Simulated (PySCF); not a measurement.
Gas-phase reaction: 2 GeH₃F + 2 F + GeF₂ = 3 GeH₂F₂

Method: PySCF energies plus ideal-gas RRHO corrections (1 bar). † marks an energy on the PBE0/def2-TZVP geometry and frequencies; other levels use their own. 6-31G* has spherical d functions here. Open shells (unrestricted): F (multiplicity 2, electronic degeneracy 6); the rest are closed-shell singlets. Spin-orbit splitting is ignored; it lowers the true energy and changes the entropy of F. Ge: all electrons, no relativistic terms. GeH₂F₂: computed as isolated molecules; such fragments, hydroxides, amides, oligomers or adducts are transient or little studied in the gas. The harmonic model lacks anharmonicity and excited electronic states, which grow with temperature; levels with a mode under 35 cm⁻¹ are left out.

```csv
level,"ΔE electronic, kJ","ΔH°(298 K), kJ","ΔS°(298 K), J/K","ΔG°(1000 K), kJ"
BLYP/def2-TZVP†,-828,-817,-264,-552
HF/6-31G*,-603,-590,-267,-321
HF/def2-TZVP†,-630,-620,-264,-354
M06-2X/def2-TZVP†,-904,-894,-264,-629
PBE/def2-TZVP†,-870,-859,-264,-594
LDA/def2-TZVP†,-1027,-1016,-264,-751
ωB97M-V/def2-TZVP†,-853,-843,-264,-577
```
ΔH° is lowest at LDA/def2-TZVP† and highest at HF/6-31G*. No reference value is set beside these.
